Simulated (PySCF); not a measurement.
Gas-phase reaction: CF3 = 3 F + C

Computed with PySCF and rigid-rotor harmonic-oscillator thermochemistry at 1 bar. 'Table' is the NASA 1993 thermochemical table (part measured, part estimated). † marks an energy on the PBE0/def2-TZVP geometry and frequencies. CCSD(T) freezes the core. Open shells (unrestricted): CF3 (multiplicity 2), F (multiplicity 2, electronic degeneracy 6), C (multiplicity 3, electronic degeneracy 9). Spin-orbit splitting is ignored; it lowers the true energy and changes the entropy of F, C. B3LYP is the form with VWN-RPA correlation. CCSD(T) isn't extrapolated to the basis-set limit; its ΔH°(298 K) is 1348.3 kJ in def2-SVP and 1375.6 kJ in def2-TZVPP. The harmonic model lacks anharmonicity and excited electronic states, which grow with temperature; levels with a mode under 35 cm⁻¹ are left out. The table's entry may be an old estimate for CF3 (not checked at source).

ΔH° and ΔS° at 298 K: table 1425 kJ, 369 J/K; B3LYP/def2-TZVP† 1416 kJ, 375 J/K; BLYP/def2-TZVP† 1452 kJ, 375 J/K; CCSD(T)/def2-TZVPP† 1376 kJ, 375 J/K; HF/def2-TZVP† 916 kJ, 375 J/K.

Problem. With the heat capacities included, give log10 K at 500, 800, 1000, 1400, 2500 K for each.

Solution. 
| T (K) | table | B3LYP/def2-TZVP† | BLYP/def2-TZVP† | CCSD(T)/def2-TZVPP† | HF/def2-TZVP† |
|---|---|---|---|---|---|
| 500 | -129.4 | -128.1 | -131.9 | -123.9 | -76.0 |
| 800 | -73.2 | -72.4 | -74.7 | -69.8 | -39.8 |
| 1000 | -54.4 | -53.7 | -55.6 | -51.7 | -27.7 |
| 1400 | -33.0 | -32.4 | -33.8 | -30.9 | -13.8 |
| 2500 | -9.3 | -9.0 | -9.7 | -8.1 | 1.5 |
Ten kJ in ΔG° is worth 1.04 decades in K at 500 K and 0.21 at 2500 K. Holding ΔH° and ΔS° at their 298 K values would give -10.5 (table), -10.0 (B3LYP/def2-TZVP†), -10.7 (BLYP/def2-TZVP†) at 2500 K.
